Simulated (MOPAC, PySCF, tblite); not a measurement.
Potential energy curve for SiF, doublet.

- GFN2-xTB, 300 K electronic temperature (tblite)
- PM3, unrestricted, heats of formation (MOPAC)
- UKS-B3LYP/LANL2DZ = unrestricted B3LYP/LANL2DZ, with its core potentials past Ne in PySCF 2.14.0

Energies are in kcal/mol, each relative to the lowest point of its own curve near equilibrium.

| R / Å | GFN2-xTB | PM3 | UKS-B3LYP/LANL2DZ |
|---|---|---|---|
| 1.29 | 104.7 | 35.9 | 102.4 |
| 1.38 | 43.9 | 15.4 | 51.6 |
| 1.45 | 20.2 | 5.6 | [?] |
| 1.49 | 12.2 | 2.2 | 18.1 |
| 1.57 | [?] | 0.0 | 6.1 |
| 1.61 | 1.2 | [?] | 2.8 |
| 1.64 | 0.4 | 2.4 | 1.2 |
| 1.69 | 0.0 | 6.2 | 0.0 |
| 1.79 | 1.6 | 17.3 | 1.6 |
| 1.86 | 3.8 | 26.9 | 4.9 |
| 2.03 | 11.4 | 51.0 | 16.8 |
| 2.16 | 18.3 | 67.2 | 27.6 |
| 2.44 | 34.8 | [?] | 51.0 |
| 2.69 | 48.7 | 116.3 | 69.1 |
| 2.90 | — | [?] | 80.3 |
| 3.20 | — | 141.4 | 90.6 |
| 3.58 | — | — | 98.4 |
| 3.93 | — | — | 102.8 |
| 4.37 | — | — | 106.2 |
| 4.78 | — | — | 108.1 |
| 5.66 | — | — | [?] |
| 6.44 | — | — | 110.7 |

Question: Some entries are withheld; supply them.

Answer: 
- 1.45, UKS-B3LYP/LANL2DZ: 27.5
- 1.57, GFN2-xTB: 3.3
- 1.61, PM3: 0.9
- 2.44, PM3: 94.9
- 2.90, PM3: 130.0
- 5.66, UKS-B3LYP/LANL2DZ: 110.0

Dashes: no converged value, or the column stops at the first point that the program doubted or that broke a chosen test of continuity, which isn't proof of a fault.

The unrestricted determinant behind UKS-B3LYP/LANL2DZ is spin-contaminated at 2.90 to 6.44 Å (<S²> up to 1.6, against 0.75 for a pure doublet).
